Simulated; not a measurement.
# Changing one interface of Al/AlN/Al, part 3 of 6

The clean Al/AlN/Al junction against two with a changed interface. Both electrodes are Al fcc(001); the barrier is AlN rock salt(001) (non-polar). In the first transport cell, after relaxation, the nearest pair of electrode and barrier is Al–N at 2.22 Å, along the normal, at the lower face and Al–N at 2.22 Å, along the normal, at the upper one. Added layers are forced onto the same net, whatever their own spacing. All share a net of side 2.878 Å, which strains the lower electrode by +0.8 % and the barrier by +0.0 %, against typed lattice constants near PBE's. The first steps treat the bulk electrodes alone.

PBE DFT, plane waves, PAW files (the session's first sound run).

So far. Step 3 (Relaxing the interfaces, 16 atoms): The largest force component on a free atom ends at 0.023 eV/Å. At one or more of this run's solves the program warned of density in the dipole ramp over its bound, where dipole, forces and levels can be off.

### 4. T(E) of the junction, inserted clean, atomic planes in the barrier 4

This step: PBE DFT, plane waves, PAW files; ballistic transmission by layer matching between semi-infinite leads.

System of this step: Al/AlN/Al. The cell holds 24 atoms: 20 Al and 4 N. Cell: a = 2.878 Å, b = 2.878 Å, c = 52.596 Å, α = 90.0°, β = 90.0°, γ = 90.0°. Regions: left electrode, 8 atoms (8 Al); barrier, 8 atoms (4 N and 4 Al); right electrode, 8 atoms (8 Al). Vacuum lies along c.

The relaxed core is set between ideal electrode layers (this cell holds 4 atomic planes between the electrodes; where that differs from the relaxed slab, whole periods were copied in or cut out without a new relaxation), which the solver continues as semi-infinite leads. A wide energy window on a coarse mesh (12×12) shows where the Fermi level lies against the barrier's bands; the projected density of states shows how far the metals' states reach in.

File input.yaml:

```yaml
crystal:
  lattice:
    - [2.878, 0.0, 0.0]
    - [0.0, 2.878, 0.0]
    - [0.0, 0.0, 52.5955218226]
  atoms:
    - { symbol: Al, position: [0.5, 0.5, 0.1330911788] }
    - { symbol: Al, position: [0.0, 0.0, 0.1708968522] }
    - { symbol: Al, position: [0.5, 0.5, 0.2087025255] }
    - { symbol: Al, position: [0.0, 0.0, 0.2465081989] }
    - { symbol: Al, position: [0.5, 0.5, 0.2843138723] }
    - { symbol: Al, position: [0.0, 0.0, 0.3221195456] }
    - { symbol: Al, position: [0.5, 0.5, 0.359925219] }
    - { symbol: Al, position: [0.0, 0.0, 0.3996945781] }
    - { symbol: "N", position: [0.0, 0.0, 0.4418691472] }
    - { symbol: Al, position: [0.5, 0.5, 0.4414834752] }
    - { symbol: "N", position: [0.5, 0.5, 0.4805566609] }
    - { symbol: Al, position: [0.0, 0.0, 0.4807170897] }
    - { symbol: "N", position: [0.0, 0.0, 0.5194433724] }
    - { symbol: Al, position: [0.5, 0.5, 0.5192829307] }
    - { symbol: "N", position: [0.5, 0.5, 0.5581308528] }
    - { symbol: Al, position: [0.0, 0.0, 0.5585165429] }
    - { symbol: Al, position: [0.5, 0.5, 0.6003054214] }
    - { symbol: Al, position: [0.0, 0.0, 0.640074781] }
    - { symbol: Al, position: [0.5, 0.5, 0.6778804544] }
    - { symbol: Al, position: [0.0, 0.0, 0.7156861277] }
    - { symbol: Al, position: [0.5, 0.5, 0.7534918011] }
    - { symbol: Al, position: [0.0, 0.0, 0.7912974745] }
    - { symbol: Al, position: [0.5, 0.5, 0.8291031478] }
    - { symbol: Al, position: [0.0, 0.0, 0.8669088212] }
kpoints:
  mp_grid: { grid: [10, 10, 1] }
scf:
  occupations: { method: fermi_dirac, width: 0.1 }
  max_iter: 150
hamiltonian:
  xc: pbe
output:
  transmission:
    kmesh: [12, 12]
    e_range: [-2.5, 2.5]
    de: 0.1
    leads: [[3, 4], [20, 21]]
  dos: { projected: true, e_range: [-6, 5], de: 0.05 }
  write_potential: true
  write_density: true
  volumetric_format: npy
```

Started as:

```console
$ dft run input.yaml --threads 4 --pin off --max-ram 10240MiB --backend cpu --events-out ev --progress --plain --runs-dir out
```

Numbers of over 12 decimals in the logs are rounded to 6 here.

Output:

```text
Warning: the atoms were moved onto the symmetric positions of the space group found under crystal.symmetry.tolerance 1.0e-5 (fractional; no operation is sought that the atoms, as they stand in a round, miss by more than twice it, and no atom is moved by as much as it), and the run uses the moved positions. Before a round's move an operation carried an atom to 1.44e-6 Å from where it should land, the largest such dist [...]
[...]
Crystal: 24 atoms, lattice volume = 435.643 Å³
Basis set: ecut = 420 eV, 8499 PW (Γ)
Bands: 64, of which v1, the nominal top of the filled ones, is band 40 counted from 1 (39 counted from 0)
Symmetry: 16 space group operations
[...]
k-points: 21 of 100
[...]
SCF iter   1: F=—  HF=-12292.970718 eV  |F-HF|=—  |Δ(HF+E_count)|=         —  Δρ=4.68e-3  dr2=2.23e1  ethr=1.77e-3  ⟨swp⟩=11.0  Hψ=8826  notcnv=0  defer=61
[...]
SCF iter   8: F=-12292.811397 eV  HF=-12292.811397 eV  |F-HF|=1.76e-9  |Δ(HF+E_count)|=   8.64e-8  Δρ=1.64e-6  dr2=2.04e-8  ethr=1.25e-10  ⟨swp⟩=17.8  Hψ=7701  notcnv=0
SCF 1 converged in 8 iterations: F = -12292.811397 eV  dr2 = 2.04e-8
[...]
transmission: 110 of 1064 steps passed
transmission: 216 of 1064 steps passed
[...]
transmission: 1064 of 1064 steps passed
WARN: The output density's exchange-correlation potential varies sharply where the density is thin. Do not read a vacuum level from v_tot or v_xc, or from such a field of the output density. On a cell that repeats whose density bears no net charge and no dipole along the vacuum's axis use v_es (v_loc + v_h of the components); under efield.dipole_correction with no amplitude use v_es + v_field, which holds any externa [...]
SCF converged after 8 iterations
Free energy (F): -12292.811397 eV
[...]
Internal energy: -12292.546557 eV  (E = F + TS)
E sigma→0 (E₀):  -12292.678977 eV
Entropy (-TS):   -0.264839 eV (-11.035 meV/atom)
Fermi energy:    5.872472 eV
[...]
--- Band table (eV; the first three rows and the last of 21) ---
  k-point 0: bands = [... 36 lower, 8.0165, 8.1291, 8.7101, 9.1724, 9.4824, 9.6513, 9.9492, 10.3949, ... 20 higher]
  k-point 1: bands = [... 36 lower, 8.2371, 8.2807, 8.5519, 8.5520, 8.8950, 8.9220, 9.0372, 9.4047, ... 20 higher]
  k-point 2: bands = [... 36 lower, 6.2115, 6.2130, 6.8462, 6.8500, 7.0715, 7.0952, 7.6839, 7.6944, ... 20 higher]
  k-point 20: bands = [... 36 lower, 4.7518, 4.7518, 4.7658, 4.7658, 5.0150, 5.0150, 5.3538, 5.3538, ... 20 higher]
--- Transmission ---
  basis      : 69 plane waves across, 38 finite elements along
  points     : 28, standing for a mesh of 12 x 12
  energies   : 51 from -2.500000 to 2.500000 eV about the Fermi level, 0.100000 eV apart; the leads are filled to 0.000000 eV, and channels, transmission and decay are at 0.000000 eV
  crystal 0  : Al1, at the sites [3, 4], period 1.9884 Å, over 13.92 Å; its Hamiltonian steps by up to 54.4 meV: too much for a lead, lay more layers or, if its atoms are ordered, name the step of that order
    offset         : up to 0.0000 Å between an atom of the period and one for which it stands
    channels       : 1.673611e0 a spin
    conductance    : none, the energies end too early or step too widely for 300 K: set another output.transmission.e_range or a lower de, or, where they end at an eighth of basis.ecutwfc, a higher one
[...]
channels       : 1.673611e0 a spin
[...]
junction   : crystal 0 to crystal 1, 13.26 to 37.94 Å
    transmission   : 4.075250e-3 a spin
[...]
```

Wall time 59 s (4 threads of Arm Neoverse V1, shared host); peak memory 1.4 GiB; 3.8 min of CPU time.

Reading the cycles: dr2 is the Hartree energy of the density residual (eV), the measure of convergence; HF is the Harris–Foulkes estimate of the energy, which meets the free energy F at convergence.

This step gave:

```yaml
free_energy: -12292.8114 eV
fermi_energy: 5.872 eV
level_to_which_the_leads_are_filled: 0 eV from the Fermi level
transmission_at_the_fermi_level_a_spin_zone_mean: 0.004075
channels_of_the_lower_lead: 1.674
channels_of_the_upper_lead: 1.674
potential_step_in_the_lower_lead: 54.4 meV
potential_step_in_the_upper_lead: 38.8 meV
```

One spin. Table of transmission, zone mean by energy, zero at the Fermi level:

energy (eV), transmission, zone mean and a bar:
```
    -2.50     0.0092 ###
    -2.30     0.0065 ##
    -2.20     0.0056 ##
    -2.00     0.0044 #
    -1.80     0.0035 
    -1.60     0.0029 
    -1.50     0.0028 
    -1.30     0.0027 
    -1.10     0.0031 
    -0.90     0.0311 ###############
    -0.80     0.0568 ############################
    -0.60     0.0047 #
    -0.40     0.0047 #
    -0.30     0.0052 #
    -0.10     0.0055 #
     0.00     0.0041 #
     0.10     0.0036 
     0.30     0.0078 ###
     0.40     0.0134 ######
     0.60     0.0078 ###
     0.80     0.0062 ##
     0.90     0.0067 ##
     1.10     0.0073 ##
     1.30     0.0071 ##
     1.50     0.0088 ###
     1.60     0.0098 ####
     1.80     0.0121 #####
     2.00     0.0109 ####
     2.20     0.0215 ##########
     2.30     0.0152 ######
     2.50     0.0611 ##############################
```

One spin. Open channels, zone mean, lower lead = upper lead against energy, zero at the Fermi level:

energy (eV), open channels, zone mean, lower lead = upper lead and a bar from the least value:
```
    -2.50       1.49 ###
    -2.40       1.46 ##
    -2.20       1.43 #
    -2.10       1.40 
    -2.00       1.51 ####
    -1.80       1.51 ####
    -1.70       1.44 ##
    -1.60       1.42 #
    -1.40       1.47 ###
    -1.30       1.53 #####
    -1.10       1.51 ####
    -1.00       1.59 ########
    -0.90       1.56 ######
    -0.70       1.59 ########
    -0.60       1.56 ######
    -0.50       1.56 ######
    -0.30       1.65 ##########
    -0.20       1.70 ############
    -0.10       1.62 #########
     0.00       1.67 ###########
     0.10       1.55 ######
     0.20       1.60 ########
     0.30       1.60 ########
     0.50       1.72 #############
     0.60       1.72 #############
     0.70       1.77 ###############
     0.90       1.94 ######################
     1.00       1.97 #######################
     1.10       1.87 ###################
     1.30       1.84 ##################
     1.40       1.92 #####################
     1.60       1.92 #####################
     1.70       1.87 ###################
     1.80       1.90 ####################
     2.00       1.95 ######################
     2.10       1.95 ######################
     2.20       2.03 ##########################
     2.40       2.15 ##############################
     2.50       2.15 ##############################
```

Transmission over k1 and k2. At 0.0000 eV from the Fermi level.

log10 of the mean of each cell; the least values stand at a floor. Values, 12 rows by 12 columns:
```
-2.5 -1.5 -3.4 -2.6 -4.6 -2.3 -1.9 -2.3 -4.6 -2.6 -3.4 -1.5
-3.9 -3.4 -2.6 -2.6 -3.0 -1.9 -1.8 -1.9 -3.0 -2.6 -2.6 -3.4
-2.6 -2.6 -2.6 -3.8 -4.7 -3.8 -2.8 -3.8 -4.7 -3.8 -2.6 -2.6
-4.5 -4.6 -3.0 -4.7 -3.7 -3.2 -3.1 -3.2 -3.7 -4.7 -3.0 -4.6
-2.4 -2.3 -1.9 -3.8 -3.2 -3.0 -2.2 -3.0 -3.2 -3.8 -1.9 -2.3
-2.0 -1.9 -1.8 -2.8 -3.1 -2.2 -1.6 -2.2 -3.1 -2.8 -1.8 -1.9
-2.4 -2.3 -1.9 -3.8 -3.2 -3.0 -2.2 -3.0 -3.2 -3.8 -1.9 -2.3
-4.5 -4.6 -3.0 -4.7 -3.7 -3.2 -3.1 -3.2 -3.7 -4.7 -3.0 -4.6
-2.6 -2.6 -2.6 -3.8 -4.7 -3.8 -2.8 -3.8 -4.7 -3.8 -2.6 -2.6
-3.9 -3.4 -2.6 -2.6 -3.0 -1.9 -1.8 -1.9 -3.0 -2.6 -2.6 -3.4
-2.5 -1.5 -3.4 -2.6 -4.6 -2.3 -1.9 -2.3 -4.6 -2.6 -3.4 -1.5
-1.8 -2.5 -3.9 -2.6 -4.5 -2.4 -2.0 -2.4 -4.5 -2.6 -3.9 -2.5
```
Columns: k1 (b1) from -0.5 to 0.417; rows upwards: k2 (b2) from -0.5 to 0.417.

Open channels of the lower lead over k1 and k2. At 0.0000 eV from the Fermi level.

Ten even steps from '0' (1.00) to '9' (4.00):
```
960333333306
306300000360
333003330033
330000000003
330300000303
330300000303
330300000303
330000000003
333003330033
306300000360
960333333306
993333333339
```
Columns: k1 (b1) from -0.5 to 0.417; rows upwards: k2 (b2) from -0.5 to 0.417.

Projected DOS an atom over height of the atomic layer and energy from the Fermi level. Layers: Al Al Al Al Al Al Al Al AlN AlN AlN AlN Al Al Al Al Al Al Al Al; projections on atoms miss part of the total, and the computed bands can run out at the top of the range; a column is the mean of 2 neighbouring layers, the last of those left over.

Ten even steps from '0' (0.041 states/eV) to '9' (0.587 states/eV), each cell a mean:
```
5444334445
5555115555
7666116667
6555115556
7667117667
7666006667
8677007768
6566006656
7656006567
7776006777
6655005566
7656006567
6456006546
7655005567
7665115667
5555445555
5555885555
4454994544
5555885555
4554994554
4444664444
3343553433
```
Columns: height of the atomic layer (Å) from 7.99 to 44.6; rows upwards: energy from the Fermi level (eV) from -6 to 5.

At the Fermi level the transmission is 0.0041, as a zone mean for one spin on this coarse mesh. At the Fermi level the layers of this cell's barrier hold from 0.013 to 0.12 states an eV and atom. In the worse lead the potential repeats within 54 meV, which the program flags as too much for a lead, so G carries that doubt.

### 5. Conductance, inserted clean, atomic planes in the barrier 4

The conductance needs T(E) within ten thermal energies of the Fermi level, on steps under 1.5 kT, and a finer mesh (26×26), since the current can rest on few wavevectors.

Edit input.yaml of step 4 so:

```diff
@@ -39,9 +39,5 @@
   transmission:
-    kmesh: [12, 12]
-    e_range: [-2.5, 2.5]
-    de: 0.1
+    kmesh: [26, 26]
+    e_range: [-0.26, 0.27]
+    de: 0.0375
     leads: [[3, 4], [20, 21]]
-  dos: { projected: true, e_range: [-6, 5], de: 0.05 }
-  write_potential: true
-  write_density: true
-  volumetric_format: npy
```

Output:

```text
[...]
Crystal: 24 atoms, lattice volume = 435.643 Å³
Basis set: ecut = 420 eV, 8499 PW (Γ)
Bands: 64, of which v1, the nominal top of the filled ones, is band 40 counted from 1 (39 counted from 0)
Symmetry: 16 space group operations
[...]
k-points: 21 of 100
[...]
SCF iter   1: F=—  HF=-12292.970718 eV  |F-HF|=—  |Δ(HF+E_count)|=         —  Δρ=4.68e-3  dr2=2.23e1  ethr=1.77e-3  ⟨swp⟩=11.0  Hψ=8826  notcnv=0  defer=61
[...]
SCF iter   8: F=-12292.811397 eV  HF=-12292.811397 eV  |F-HF|=1.76e-9  |Δ(HF+E_count)|=   8.64e-8  Δρ=1.64e-6  dr2=2.04e-8  ethr=1.25e-10  ⟨swp⟩=17.8  Hψ=7701  notcnv=0
SCF 1 converged in 8 iterations: F = -12292.811397 eV  dr2 = 2.04e-8
[...]
transmission: 392 of 3885 steps passed
transmission: 777 of 3885 steps passed
[...]
transmission: 3885 of 3885 steps passed
SCF converged after 8 iterations
Free energy (F): -12292.811397 eV
[...]
Internal energy: -12292.546557 eV  (E = F + TS)
E sigma→0 (E₀):  -12292.678977 eV
Entropy (-TS):   -0.264839 eV (-11.035 meV/atom)
Fermi energy:    5.872472 eV
[...]
--- Band table (eV; the first three rows and the last of 21) ---
  k-point 0: bands = [... 36 lower, 8.0165, 8.1291, 8.7101, 9.1724, 9.4824, 9.6513, 9.9492, 10.3949, ... 20 higher]
  k-point 1: bands = [... 36 lower, 8.2371, 8.2807, 8.5519, 8.5520, 8.8950, 8.9220, 9.0372, 9.4047, ... 20 higher]
  k-point 2: bands = [... 36 lower, 6.2115, 6.2130, 6.8462, 6.8500, 7.0715, 7.0952, 7.6839, 7.6944, ... 20 higher]
  k-point 20: bands = [... 36 lower, 4.7518, 4.7518, 4.7658, 4.7658, 5.0150, 5.0150, 5.3538, 5.3538, ... 20 higher]
--- Transmission ---
  basis      : 69 plane waves across, 37 finite elements along
  points     : 105, standing for a mesh of 26 x 26
  filling    : by the input's occupations and mesh, since the crystals that have channels conduct as metals do. If one of these is a semiconductor, that mesh has misplaced its level
[...]
filled         : 15.0 meV under the level at which it is neutral
    channels       : 1.569527e0 a spin
    conductance    : 1.4830e15 S/m² at 300 K; may be off by some 0.0 % by where its bands' edges are placed, 6.1 % from the k-mesh, 0.3 % from the distance to neutral
    slowest decay  : 0.0181 /Å at (0.5000, 0.4615)
[...]
filled         : 16.1 meV under the level at which it is neutral
    channels       : 1.569527e0 a spin
[...]
slowest decay  : 0.0184 /Å at (0.5000, 0.4615)
  junction   : crystal 0 to crystal 1, 13.26 to 37.94 Å
    transmission   : 6.306248e-3 a spin
    conductance    : 5.8904e12 S/m² at 300 K (7.2740e12 on every other point, 5.8812e12 on every other energy)
    error estimate : 0.2 % from the energy spacing and 0.1 % from band edges of the leads and from resonances (wavevectors taken as independent; lower de), 27.2 % from the k-mesh, 42.1 % from the steps of its leads' Hamiltonians or their offsets (lay more layers), 3.7 % from the distance to neutral
    resistance     : 1.6909e-1 Ω µm² beyond half of each lead's own
```

It took 100 s on 4 threads; peak memory 1.3 GiB; 6 min of CPU time.

Numbers from this step:

```
transmission at the Fermi level (a spin, zone mean) : 0.006306
channels of the lower lead                          : 1.570
channels of the upper lead                          : 1.570
ballistic conductance of the lower lead             : 1.48e15 S/m²
ballistic conductance of the upper lead             : 1.48e15 S/m²
junction conductance                                : 5.89e12 S/m²
error estimates by source, in the log's order       : 0.2, 0.1, 27.2, 42.1, 3.7 %
resistance-area product beyond the leads            : 0.1691 Ω um²
```

One spin. Table of transmission, zone mean by energy, zero at the Fermi level:

| energy (eV) | transmission, zone mean |
| --- | --- |
| -0.260 | 0.00551 |
| -0.223 | 0.00415 |
| -0.185 | 0.00604 |
| -0.147 | 0.00437 |
| -0.110 | 0.00488 |
| -0.072 | 0.00532 |
| -0.035 | 0.00572 |
| 0.003 | 0.00631 |
| 0.040 | 0.00698 |
| 0.077 | 0.00759 |
| 0.115 | 0.00750 |
| 0.152 | 0.00678 |
| 0.190 | 0.00604 |
| 0.228 | 0.00570 |
| 0.265 | 0.00506 |

One spin. The open channels, zone mean, lower lead = upper lead by energy, zero at the Fermi level:

| energy (eV) | open channels, zone mean, lower lead = upper lead |
| --- | --- |
| -0.260 | 1.54 |
| -0.223 | 1.52 |
| -0.185 | 1.55 |
| -0.147 | 1.59 |
| -0.110 | 1.62 |
| -0.072 | 1.60 |
| -0.035 | 1.57 |
| 0.003 | 1.57 |
| 0.040 | 1.61 |
| 0.077 | 1.64 |
| 0.115 | 1.66 |
| 0.152 | 1.69 |
| 0.190 | 1.70 |
| 0.228 | 1.75 |
| 0.265 | 1.73 |

Transmission over k1 and k2. At 0.0025 eV from the Fermi level; zeros and values more than six decades under the largest are shown at that floor.

log10 of the mean of each cell. Values, 12 rows by 16 columns:
```
-1.7 -1.5 -2.2 -2.9 -2.7 -3.4 -2.5 -1.9 -1.7 -2.0 -3.0 -3.0 -2.7 -2.9 -1.8 -1.4
-2.1 -2.2 -2.3 -2.7 -2.6 -2.9 -2.2 -1.4 -1.2 -1.6 -2.9 -2.8 -2.6 -2.6 -2.2 -2.3
-2.8 -2.7 -2.7 -2.9 -3.1 -3.3 -3.3 -3.0 -2.9 -3.1 -3.5 -3.1 -3.1 -2.7 -2.7 -2.8
-3.1 -3.1 -2.9 -2.9 -4.6 -3.9 -3.2 -2.9 -2.8 -3.0 -3.5 -4.2 -3.8 -2.7 -3.0 -3.1
-2.6 -2.3 -2.0 -2.8 -3.6 -3.1 -3.5 -2.7 -2.5 -3.0 -3.5 -3.1 -3.6 -2.4 -2.0 -2.5
-2.0 -1.6 -1.2 -2.4 -2.9 -2.8 -2.7 -1.9 -1.7 -2.1 -3.3 -2.7 -3.1 -1.9 -1.2 -2.0
-2.2 -1.8 -1.4 -2.5 -3.1 -2.9 -3.0 -2.2 -1.9 -2.4 -3.5 -2.8 -3.3 -2.0 -1.4 -2.1
-3.2 -3.0 -2.9 -3.1 -4.2 -3.4 -3.4 -3.2 -3.1 -3.3 -3.4 -3.6 -3.9 -2.9 -2.9 -3.1
-2.8 -2.7 -2.7 -2.8 -4.2 -4.4 -3.4 -2.9 -2.8 -3.1 -3.8 -4.6 -3.6 -2.6 -2.7 -2.8
-2.9 -2.9 -2.6 -2.8 -2.7 -2.9 -2.7 -2.1 -2.0 -2.2 -3.1 -2.8 -2.8 -2.7 -2.7 -2.9
-1.8 -1.7 -2.1 -2.8 -2.6 -3.2 -2.2 -1.4 -1.2 -1.6 -2.9 -2.9 -2.6 -2.8 -1.9 -1.7
-1.8 -1.6 -2.1 -2.9 -2.7 -3.5 -2.7 -2.1 -2.0 -2.2 -3.1 -3.0 -2.7 -2.9 -1.8 -1.6
```
Columns: k1 (b1) from -0.5 to 0.462; rows upwards: k2 (b2) from -0.5 to 0.462.

G = 5.9e12 S/m² (1/G = 0.170 Ω µm²). The largest error estimate is 42 %, from the leads' potential steps. In the worse lead the potential repeats within 54 meV, which the program flags as too much for a lead, so G carries that doubt. By hand, Landauer's formula with T at one energy: G = (e²/h) ΣT / A = 3.874e-5 S × 0.0126 / 8.283 Å² = 5.9e12 S/m², with T summed over both spins. The printed value averages T over the Fermi window and is 1.00 times this.

(Continued in part 4 of 6.)

[Logs are printed without paths, hosts, clocks, repeated set-up lines and the standing remarks that a program may print on its own settings, such as how far it seeks lower states.]

[Hosts, paths, dates, database ids (printed as entryN), source tags and the programs' standing remarks are cut or masked in the printed files.]
